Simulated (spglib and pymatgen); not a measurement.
An unreduced description of a crystal follows.

```xyz
17
Lattice="-4.0523 4.0523 4.0523 4.0523 -4.0523 4.0523 0.0000 8.1046 -8.1046" Properties=species:S:1:pos:R:3 pbc="T T T"
La    -0.6226     5.2596    -0.0543
Os     1.4035     3.2335    -2.0804
Os     1.4035     3.2335     1.9719
Os     1.4035    -0.8189     1.9719
Os     1.4035    -0.8189     6.0242
P      3.4297    -1.6919     2.8354
P     -1.7758     2.3700     3.9981
P     -0.6226     2.3604     1.1084
P     -3.5123     9.3119    -1.2074
P     -1.7758     8.1492    -4.1066
P      2.2670     1.2073     1.0989
P      0.5305     0.0446     3.9981
P      0.5305     2.3700     3.9981
P     -1.7853     5.2596     2.8449
P      3.4297     4.1065    -2.9439
P      0.5401     5.2596    -2.9534
P     -0.6226     8.1588    -1.2169
```

Task: What is the symmetry of this crystal? Give space group, standard cell and sites.

Result: Cubic, point group m-3, Pearson symbol cI34; the primitive cell holds 17 atoms. Sites, in one of the equivalent choices of origin:

Space group Im-3 (No. 204); a = b = c = 8.1046 Å, α = β = γ = 90.00°

```json
[
 {"atom": "La", "site": "2a", "symmetry": "m-3.", "x": "0.0000", "y": "0.0000", "z": "0.0000"},
 {"atom": "P", "site": "24g", "symmetry": "m..", "x": "0.0000", "y": "0.3577", "z": "0.1435"},
 {"atom": "Os", "site": "8c", "symmetry": ".-3.", "x": "0.2500", "y": "0.2500", "z": "0.2500"}
]
```

The structure is the DFT-relaxed one (GGA, GGA+U or r2SCAN) of Materials Project entry mp-1021506. Analysis: spglib and pymatgen, 0.01 Å.
